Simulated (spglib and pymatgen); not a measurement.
Space group P2₁/c (No. 14); a = 8.127 Å, b = 10.620 Å, c = 13.005 Å, α = γ = 90.00°, β = 127.67°

| atom | site | symmetry | x | y | z |
|---|---|---|---|---|---|
| Ta | 4e | 1 | 0.0764 | 0.2743 | 0.4535 |
| Tl | 4e | 1 | 0.3966 | 0.7291 | 0.0026 |
| Tl | 4e | 1 | 0.3395 | 0.4947 | 0.2255 |
| Ag | 4e | 1 | 0.0890 | 0.0121 | 0.2120 |
| S | 4e | 1 | 0.1199 | 0.2347 | 0.1442 |
| S | 4e | 1 | 0.1860 | 0.0814 | 0.4351 |
| S | 4e | 1 | 0.2707 | 0.8104 | 0.2146 |
| S | 4e | 1 | 0.2846 | 0.4292 | 0.4659 |

**Question.** How many optical modes are there at Γ, of which symmetry, and which show in IR and Raman spectra?

**Answer.** Point group 2/m, 32 atoms in the primitive cell, 96 modes. Γ = 24Ag + 24Bg + 24Au + 24Bu. Acoustic: Au + 2Bu. IR active: 23Au + 22Bu. Raman active: 24Ag + 24Bg. Silent: none. (Labels as in phonopy's character tables, standard setting.)

**Question.** State what symmetry allows for the dielectric, piezoelectric and elastic tensors.

**Answer.** 
- Point group: 2/m
- Centre of inversion: yes
- Chiral (Sohncke) group: no
- Spontaneous polarisation: forbidden
- Dielectric tensor: 4 independent; non-zero ε11, ε22, ε33, ε13
- Piezoelectric tensor: all zero
- Elastic tensor: 13 independent; non-zero C11, C12, C13, C15, C22, C23, C25, C33, C35, C44, C46, C55, C66

(Cartesian frame: b along y, a along x; Voigt indices.)

Coordinates from mp-558241 of the Materials Project (computed, not measured). (spglib and pymatgen; tolerance 0.01 Å.)
